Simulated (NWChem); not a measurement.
System meant: C₃H₃F₃; SMILES C(/F)=C/C(F)F

Here is an NWChem input.

```
start job
memory heap 200 mb stack 900 mb global 1100 mb
geometry units angstroms noautosym nocenter noautoz
  F      0.691076    -2.105371     0.000000
  C     -0.557773    -1.603963     0.000000
  C     -0.801563    -0.298687     0.000000
  C      0.265695     0.742752     0.000000
  F      0.126368     1.548366     1.100790
  F      0.126368     1.548366    -1.100790
  H     -1.312789    -2.383839     0.000000
  H     -1.829594     0.048527     0.000000
  H      1.277784     0.330406     0.000000
end
basis spherical
  * library 6-31g*
end
dft
  xc m06-l
  iterations 150
end
property
  shielding 8 1 2 3 4 5 7 8 9
end
task dft property
```

End of the output:

```
 Vector   27  Occ=0.000000D+00  E= 9.603882D-02
              MO Center=  9.0D-03, -8.8D-01,  6.0D-11, r^2= 4.1D+00
   Bfn.  Coefficient  Atom+Function         Bfn.  Coefficient  Atom+Function
  ----- ------------  ---------------      ----- ------------  ---------------
    20      1.237543  2 C  s                 48     -1.121189  4 C  s
    90      0.996964  9 H  s                 86     -0.762905  7 H  s
    50      0.577714  4 C  py                36      0.528110  3 C  py
    34      0.496520  3 C  s                  6     -0.456472  1 F  s
    22     -0.343444  2 C  py                 7      0.317882  1 F  px

 center of mass
 --------------
 x =   0.05762615 y =   0.05697405 z =   0.00000000

 moments of inertia (a.u.)
 ------------------
         948.705261749614           2.960112666522           0.000000000000
           2.960112666522         266.685468407901           0.000000000000
           0.000000000000           0.000000000000         886.551485967674

     Multipole analysis of the density
     ---------------------------------

     L   x y z        total         alpha         beta         nuclear
     -   - - -        -----         -----         ----         -------
     0   0 0 0     -0.000000    -24.000000    -24.000000     48.000000

     1   1 0 0     -0.421320     -0.274781     -0.274781      0.128242
     1   0 1 0     -0.704911     -0.312729     -0.312729     -0.079454
     1   0 0 1      0.000000      0.000000      0.000000      0.000000

     2   2 0 0    -21.269003    -41.764401    -41.764401     62.259799
     2   1 1 0      1.873539     -2.417431     -2.417431      6.708400
     2   1 0 1     -0.000000     -0.000000     -0.000000      0.000000
     2   0 2 0    -24.988909   -205.551398   -205.551398    386.113887
     2   0 1 1      0.000000      0.000000      0.000000      0.000000
     2   0 0 2    -25.690890    -51.790214    -51.790214     77.889538

          -----------------------------------------
          Chemical Shielding Tensors (GIAO, in ppm)
          -----------------------------------------

 ------------------------------------------------------------------------
  xm06: d2 not coded                    0
 ------------------------------------------------------------------------
 ------------------------------------------------------------------------
  current input line :
    24: task dft property
 ------------------------------------------------------------------------
 ------------------------------------------------------------------------
 This error has not yet been assigned to a category
 ------------------------------------------------------------------------
 For more information see the NWChem manual at https://nwchemgit.github.io

0: xm06: d2 not coded:Received an Error in Communication
```

**Question.** What is wrong, and how is it mended?

**Answer.** The program stopped with an error. Cause: this functional's second derivatives, which shieldings need, aren't coded here; the fix takes a hybrid GGA instead. This input runs:
```
start job
memory heap 200 mb stack 900 mb global 1100 mb
geometry units angstroms noautosym nocenter noautoz
  F      0.691076    -2.105371     0.000000
  C     -0.557773    -1.603963     0.000000
  C     -0.801563    -0.298687     0.000000
  C      0.265695     0.742752     0.000000
  F      0.126368     1.548366     1.100790
  F      0.126368     1.548366    -1.100790
  H     -1.312789    -2.383839     0.000000
  H     -1.829594     0.048527     0.000000
  H      1.277784     0.330406     0.000000
end
basis spherical
  * library 6-31g*
end
dft
  xc pbe0
  iterations 150
end
property
  shielding 8 1 2 3 4 5 7 8 9
end
task dft property
```
It converges to -415.18235 Ha (PBE0/6-31G* (spherical d), GIAO).
